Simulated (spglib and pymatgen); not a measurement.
## Er3Sc2S7: a form to analyse

Consider the following.

```xyz
12
Lattice="6.1778 -1.8504 0.0000 6.1778 1.8504 0.0000 -2.8984 0.0000 10.9244" Properties=species:S:1:pos:R:3 pbc="T T T"
Er     7.7395     0.0000     3.2995
Er     1.7176     0.0000     7.6249
Er    -1.4492     0.0000     5.4622
Sc    10.7758     0.0000     0.7872
Sc    -1.3187     0.0000    10.1372
S      6.5618     0.0000     6.0442
S      2.8953     0.0000     4.8803
S      6.6176     0.0000     9.3969
S      2.8395     0.0000     1.5276
S      9.8311     0.0000     7.8809
S     -0.3739     0.0000     3.0435
S      6.1778     0.0000     0.0000
```

### Question
What is the symmetry of this crystal? Give space group, standard cell and sites.

### Answer
Monoclinic, point group 2/m, Pearson symbol mS24; the primitive cell holds 12 atoms. Sites, in one of the equivalent choices of origin:

Space group C2/m (No. 12); a = 12.356 Å, b = 3.701 Å, c = 11.302 Å, α = γ = 90.00°, β = 104.86°

```json
[
 {"atom": "Er", "site": "4i", "symmetry": "m", "x": "0.1972", "y": "0.5000", "z": "0.3020"},
 {"atom": "Er", "site": "2c", "symmetry": "2/m", "x": "0.5000", "y": "0.5000", "z": "0.5000"},
 {"atom": "Sc", "site": "4i", "symmetry": "m", "x": "0.3891", "y": "0.5000", "z": "0.0721"},
 {"atom": "S", "site": "4i", "symmetry": "m", "x": "0.3391", "y": "0.0000", "z": "0.4467"},
 {"atom": "S", "site": "4i", "symmetry": "m", "x": "0.2626", "y": "0.0000", "z": "0.1398"},
 {"atom": "S", "site": "4i", "symmetry": "m", "x": "0.0351", "y": "0.0000", "z": "0.2786"},
 {"atom": "S", "site": "2b", "symmetry": "2/m", "x": "0.0000", "y": "0.5000", "z": "0.0000"}
]
```

Structure: Materials Project mp-1225608, relaxed with DFT. By spglib and pymatgen, symprec 0.01 Å.
